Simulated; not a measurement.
## Energy from pressure between two volumes: CuI (R3m, 2 atoms in the cell)

```
CELL_PARAMETERS angstrom
      0.00000     3.04013     3.04013
      3.04013     0.00000     3.04013
      3.04013     3.04013     0.00000
ATOMIC_POSITIONS crystal
  Cu 0.00475 0.00475 0.00475
  I  0.25000 0.25000 0.25000
```

Level of theory: PBEsol, default PAW files made with PBE (plane waves).

Settings: basis.ecutwfc = 1010 eV; kpoints.mp_grid.grid = 7 7 7; hamiltonian.xc = pbesol; hamiltonian.pseudopotentials = {kind: paw} (the program's default PAW files); scf.occupations.method = fermi_dirac; scf.occupations.width = 0.05 eV. This cutoff ends a ladder whose last two steps agree within 1 meV/atom.

The second cell is the first with its lattice scaled by 0.98, at the same fractional positions.

The starting cell has typed, rounded lattice constants, without a prior relaxation at this level. Its lattice was rescaled by up to half a per cent. One atom was moved a little off its site on purpose. The program's pressure includes its estimate of the finite-basis (Pulay) stress.

| cell | volume (Å³/atom) | pressure (GPa) | F less the first cell's (meV/atom) |
|---|---|---|---|
| first | 28.0979 | -2.84 | 0.00 |
| second | 26.4456 | -0.40 | ? |

### Question
Estimate the energy of the second cell from the pressures, and the bulk modulus between the two volumes.

### Answer
With P = −dF/dV, the trapezoid gives ΔF ≈ −(P₁ + P₂)/2 · ΔV = −(-1.620 GPa) · (-1.6523 Å³) = -16.71 meV/atom (1 eV/Å³ = 160.22 GPa). The modulus at fixed fractional positions is B = −ΔP/Δln V = 40 GPa, a mean over the interval; zero pressure lies outside it, so this is not the modulus at equilibrium. P(V) is curved, so the trapezoid lies high by about |ΔV|³·B·(1 + B′)/(12·V̄²) = 0.64 meV/atom for an assumed B′ = 4, which leaves -17.35 meV/atom. The runs gave -17.54 meV/atom, a miss of 0.19 meV/atom. Cases were kept where this miss is small, so the page shows the method and is no test of it.

Left out of this page: 15 runs of the series outside the window shown, repeating another row's setting, or not comparable.

Keys are those of the program.
